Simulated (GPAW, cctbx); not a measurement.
## (CuCl)1(CuBr)1: what bonding does to one electron reflection, worked out

(CuCl)1(CuBr)1, P-4m2 (no. 115), a = 3.9612 Å, b = 3.9612 Å, c = 5.5929 Å, α = 90.00°, β = 90.00°, γ = 90.00°.

| atom | mult. | x | y | z |
| --- | --- | --- | --- | --- |
| Br1 | 1 | 1/2 | 1/2 | 1/2 |
| Cu1 | 2 | 1/2 | 0 | 0.7705 |
| Cl1 | 1 | 0 | 0 | 0 |

The cell is a (CuCl)1(CuBr)1 superlattice along [001] of the zinc-blende type, started at the mean lattice constant and relaxed freely, with no substrate.

A DFT run (GPAW, PBE, 450 eV, 6×6×5 k-points (along the axes of the calculation cell), Fermi–Dirac width 0.05 eV) gives the static X-ray structure factor of 100 as 16.831 e for the conventional cell; superposed free atoms give 16.852 e. **Problem.** Find the Fourier component V of the crystal potential and the two-beam extinction distance at 300 kV in both cases.

## 1. Geometry

The cell volume is Ω = 87.76 Å³ and d(100) = 3.9612 Å, so g = 1/d = 0.2524 Å⁻¹.

## 2. The nuclei

Electrons feel nuclei as well as electrons, so the nuclear charges are summed with the same phases.

Phase sums Σ exp(2πi h·x), turned so that the total is real and positive: Br +1.000, Cu 0.000, Cl -1.000. Then F_Z = 35 × (+1.000) + 29 × (0.000) + 17 × (-1.000) = 18.00 e. The electron term has the same sign for this reflection.

## 3. Mott–Bethe

Poisson's equation, term by term, gives V = (e/4πε₀)(F_Z − F)/(πΩg²), with e/4πε₀ = 14.3996 V Å.

The prefactor is 14.3996 × 3.9612²/(π × 87.76) = 0.81953 V per electron. Free atoms: (18.00 − 16.852) × 0.81953 = 0.941 V. Crystal: (18.00 − 16.831) × 0.81953 = 0.958 V. F changes by -0.12 % and V by +1.8 %: the same 0.02 e is measured against F_Z − F = 1.1 e in place of F = 16.9 e.

## 4. Extinction distance

In the two-beam case ξ = 1/(λU) with U = 2γm₀eV/h², that is ξ = 150.41 V Å²/(γλV).

At 300 kV, λ = 0.01969 Å and γ = 1.5871. Free atoms: ξ = 5117 Å. Crystal: ξ = 5025 Å. The thickness fringes go as sin²(πt/ξ), so the two patterns slip by a quarter of a period when t|1/ξ₁ − 1/ξ₀| = 1/4, at t ≈ 6993 nm, thicker than usual samples. Thermal motion, absorption and many-beam coupling, left out here, change a real pattern.

## 5. Answer

V(100) is 0.96 V against 0.94 V, and ξ is 5025 against 5117 Å. Limits: static atoms, two beams; no Hubbard U on Cu.

Measured cost of the runs behind these results (Cu2BrCl), on shared hosts:

| program | run | level | atoms | k-mesh | cutoff | hardware | wall time |
| --- | --- | --- | --- | --- | --- | --- | --- |
| GPAW | relaxation | PBE | 4 | 6×6×4 | 570 eV | 4 MPI ranks of Arm Neoverse V1 | 67 s |
| GPAW | SCF and density | PBE | 4 | 6×6×5 | 450 eV | 4 MPI ranks of Arm Neoverse V1 | 9.1 s |
| cctbx | structure factors | – | – | – | – | 1 thread of Arm Neoverse V1 | 0.27 s |

Each time is that of one step. Some steps read the files of earlier runs, which need not all be listed here.
